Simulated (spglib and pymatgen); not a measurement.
**CsEuSiS4 in P2₁2₁2₁**

Space group P2₁2₁2₁ (No. 19); a = 6.5589 Å, b = 6.8581 Å, c = 17.7975 Å, α = β = γ = 90.00°

```json
[
 {"atom": "Cs", "site": "4a", "symmetry": "1", "x": "0.0110", "y": "0.5076", "z": "0.4670"},
 {"atom": "Eu", "site": "4a", "symmetry": "1", "x": "0.2878", "y": "0.4679", "z": "0.2253"},
 {"atom": "Si", "site": "4a", "symmetry": "1", "x": "0.2152", "y": "0.0184", "z": "0.3346"},
 {"atom": "S", "site": "4a", "symmetry": "1", "x": "0.0389", "y": "0.5152", "z": "0.0932"},
 {"atom": "S", "site": "4a", "symmetry": "1", "x": "0.1107", "y": "0.0713", "z": "0.2235"},
 {"atom": "S", "site": "4a", "symmetry": "1", "x": "0.4301", "y": "0.2435", "z": "0.3558"},
 {"atom": "S", "site": "4a", "symmetry": "1", "x": "0.6153", "y": "0.2555", "z": "0.1553"}
]
```

Do the factor-group analysis of the Γ-point phonons.

Point group 222, 28 atoms in the primitive cell, 84 modes. Γ = 21A + 21B1 + 21B2 + 21B3. Acoustic: B1 + B2 + B3. IR active: 20B1 + 20B2 + 20B3. Raman active: 21A + 20B1 + 20B2 + 20B3. Silent: none. (Labels as in phonopy's character tables, standard setting.)

Structure: Materials Project mp-1192887, relaxed with DFT. (spglib and pymatgen; tolerance 0.01 Å.)
